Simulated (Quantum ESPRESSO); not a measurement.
Electric field gradients in TeI₂

```xyz
6
Lattice="8.8623 0.0000 0.0000 0.0000 8.8623 0.0000 0.0000 0.0000 4.1763" Properties=species:S:1:pos:R:3 pbc="T T T"
Te     0.0000     0.0000     0.0000
Te     4.4311     4.4311     2.0882
I      2.9043     2.9043     0.0000
I      5.9580     5.9580     0.0000
I      1.5269     7.3354     2.0882
I      7.3354     1.5269     2.0882
```
The cell comes from the Materials Project (a computed structure). It is TeI2 in P4₂/mnm; whether this form has been observed was not checked. Stability against distortions was not tested.

Principal values are ordered |Vxx| ≤ |Vyy| ≤ |Vzz|, η = (Vxx − Vyy)/Vzz, and C_Q = eQVzz/h is given by its size. Cores are frozen. Te, I had no test against all-electron runs. Spin–orbit coupling is left out, a limit on Te, I.

Quadrupole moments taken as inputs (sizes, barn, from the tables of PySCF and pymatgen): ¹²⁷I 0.696.

Problem. What do the calculations give at each independent site (field gradients by PBE PAW (JTH datasets; density from pw.x of a modified build of Quantum ESPRESSO, gradients reconstructed from it by a script), 20 Ha, k-mesh 3×3×6 through Γ)?

Solution. 
| site | site symmetry | Vzz (10²¹ V/m²) | η_Q | ∣C_Q∣ (MHz) |
|---|---|---|---|---|
| Te (atoms 1, 2) | mmm | -131.69 | 0.01 | – |
| I (atoms 3, 4, 5, 6) | m2m | -65.35 | 0.09 | 1100 (¹²⁷I) |
